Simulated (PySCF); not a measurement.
Gas-phase reaction: 4 SnH3Cl + 3 F2 → 3 SnH2F2 + 3 H2 + SnCl4

Method: PySCF energies (xtb for GFN2) plus ideal-gas RRHO corrections (1 bar). † marks an energy on the PBE0/def2-TZVP geometry and frequencies; other levels use their own. MP2 and CCSD(T) freeze the core. All species are closed-shell singlets. B3LYP is the form with VWN-RPA correlation. Sn: scalar-relativistic def2 core potential, no spin-orbit coupling. SnH3Cl, SnH2F2: computed as isolated molecules; such fragments, hydroxides, amides, oligomers or adducts are transient or little studied in the gas. MP2 isn't extrapolated to the basis-set limit. CCSD(T) isn't extrapolated to the basis-set limit.

```csv
level,"ΔH°(298 K), kJ"
B3LYP/def2-TZVP†,?
CCSD(T)/def2-TZVPP†,-1835
GFN2-xTB,-1363
M06-2X/def2-TZVP†,?
MP2/def2-SVP†,-1896
PBE/def2-SVP,?
PBE/def2-TZVP†,-1778
PBE0/def2-SVP†,-1704
r2SCAN/def2-TZVP†,?
```

Some entries are withheld; supply them.


- B3LYP/def2-TZVP†, ΔH°(298 K), kJ: -1840
- M06-2X/def2-TZVP†, ΔH°(298 K), kJ: -1999
- PBE/def2-SVP, ΔH°(298 K), kJ: -1670
- r2SCAN/def2-TZVP†, ΔH°(298 K), kJ: -1869
